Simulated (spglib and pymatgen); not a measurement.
Space group Fm-3m (No. 225); a = 8.770 Å, b = 8.770 Å, c = 8.770 Å, α = 90.00°, β = 90.00°, γ = 90.00°

```tsv
atom	site	symmetry	x	y	z
K	4b	m-3m	0.5000	0.5000	0.5000
Rb	8c	-43m	0.2500	0.2500	0.2500
Cr	4a	m-3m	0.0000	0.0000	0.0000
F	24e	4m.m	0.0000	0.0000	0.2175
```

Question: Describe the stacking of atomic layers parallel to (001) and the surface mesh of an ideal cut.

Answer: Surface mesh 6.201 Å × 6.201 Å, angle 90.0°, area 38.46 Å². The stacking repeats (up to a lateral shift) every 4.385 Å. Layers (atoms within 0.1 Å grouped), per mesh:

| layer | height (Å) | atoms | formal charge | gap to next (Å) |
|---|---|---|---|---|
| 1 | 0.00 | F | -1 | 0.28 |
| 2 | 0.28 | Rb2 | +2 | 0.28 |
| 3 | 0.57 | F | -1 | 1.91 |
| 4 | 2.48 | Cr F4 K | 0 | 1.91 |

With formal charges K +1, Rb +1, Cr +3, F -1: the layers are charged, but a repeat unit that starts at layer 1 has no dipole, Tasker type II (non-polar for that cut).

Structure: Materials Project mp-556264, relaxed with DFT. Analysis: spglib and pymatgen, 0.01 Å.
